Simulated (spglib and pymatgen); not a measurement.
This cell was written in a non-standard basis with a shifted origin.

```
CELL_PARAMETERS angstrom
      0.00000     3.87736     0.00000
      1.93868     1.93868   -14.14536
     -3.87736     3.87736     0.00000
ATOMIC_POSITIONS crystal
  Co 0.67227 0.87692 0.33609
  Co 0.39147 0.15772 0.47649
  Co 0.95307 0.59612 0.19569
  La 0.27487 0.27432 0.03479
  La 0.53847 0.01072 0.90299
  La 0.06967 0.47952 0.63739
  La 0.80607 0.74312 0.76919
  O  0.11047 0.43872 0.11699
  O  0.45307 0.59612 0.19569
  O  0.80867 0.74052 0.26789
  O  0.89147 0.15772 0.47649
  O  0.53587 0.01332 0.40429
  O  0.89147 0.15772 0.97649
  O  0.45307 0.59612 0.69569
  O  0.17227 0.87692 0.83609
  O  0.23407 0.31512 0.55519
  O  0.17227 0.87692 0.33609
```

### Question
Reduce this cell to its standard setting and name the space group.

### Answer
Tetragonal, point group 4/mmm, Pearson symbol tI34; the primitive cell holds 17 atoms. Sites, in one of the equivalent choices of origin:

Space group I4/mmm (No. 139); a = 3.877 Å, b = 3.877 Å, c = 28.291 Å, α = 90.00°, β = 90.00°, γ = 90.00°

| atom | site | symmetry | x | y | z |
|---|---|---|---|---|---|
| La | 4e | 4mm | 0.0000 | 0.0000 | 0.4331 |
| La | 4e | 4mm | 0.0000 | 0.0000 | 0.3013 |
| Co | 4e | 4mm | 0.0000 | 0.0000 | 0.1404 |
| Co | 2a | 4/mmm | 0.0000 | 0.0000 | 0.0000 |
| O | 8g | 2mm. | 0.0000 | 0.5000 | 0.1404 |
| O | 4e | 4mm | 0.0000 | 0.0000 | 0.0682 |
| O | 4e | 4mm | 0.0000 | 0.0000 | 0.2191 |
| O | 4c | mmm. | 0.0000 | 0.5000 | 0.0000 |

The structure is the DFT-relaxed one (GGA, GGA+U or r2SCAN) of Materials Project entry mp-19196. Worked out with spglib and pymatgen to 0.01 Å.
